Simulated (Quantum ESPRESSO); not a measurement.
**Quadrupole interaction in AlBP2 (changed cell)**

```
CELL_PARAMETERS angstrom
      3.51976     0.00000     0.00000
     -1.75988     3.04820     0.00000
      0.00000     0.00000     6.01590
ATOMIC_POSITIONS crystal
  Al 0.66667 0.33333 0.50554
  B  0.33333 0.66667 0.00568
  P  0.66667 0.33333 0.90253
  P  0.33333 0.66667 0.33625
```
The cell was made here from a computed Materials Project entry: one of 2 B replaced by Al, cell and atoms relaxed (PBE without dispersion, pw.x of a modified build of Quantum ESPRESSO, symmetry kept). The parent is BP in P6₃mc; whether this form has been observed was not checked. The swapped cell is a model, not a known phase. Stability against distortions was not tested.

Computed: field gradients by a PBE PAW density (pw.x of Quantum ESPRESSO, JTH datasets) with the all-electron reconstruction of Petrilli and co-workers, 20 Ha, k-mesh 8×8×4 through Γ.

```json
[
 {"site": "Al (atom 1)", "site symmetry": "3m", "Vzz (10²¹ V/m²)": "under 0.2", "η_Q": "–", "∣C_Q∣ (MHz)": "under 0.69 (²⁷Al)"},
 {"site": "B (atom 2)", "site symmetry": "3m", "Vzz (10²¹ V/m²)": "-0.34", "η_Q": "0.00", "∣C_Q∣ (MHz)": "0.33 (¹¹B)"},
 {"site": "P1 (atom 3)", "site symmetry": "3m", "Vzz (10²¹ V/m²)": "-3.15", "η_Q": "0.00", "∣C_Q∣ (MHz)": "–"},
 {"site": "P2 (atom 4)", "site symmetry": "3m", "Vzz (10²¹ V/m²)": "5.58", "η_Q": "0.00", "∣C_Q∣ (MHz)": "–"}
]
```

Quadrupole moments taken as inputs (sizes, barn, from the tables of PySCF and pymatgen): ²⁷Al 0.1466, ¹¹B 0.0406.

Convention: |Vzz| is the largest principal value, η_Q = (Vxx − Vyy)/Vzz, |C_Q| = |eQVzz/h|. Cores are frozen. Against all-electron runs on small test molecules, this scheme's |Vzz| missed by +19 % on B. P had no test against all-electron runs. Static lattice: thermal averaging is not included.
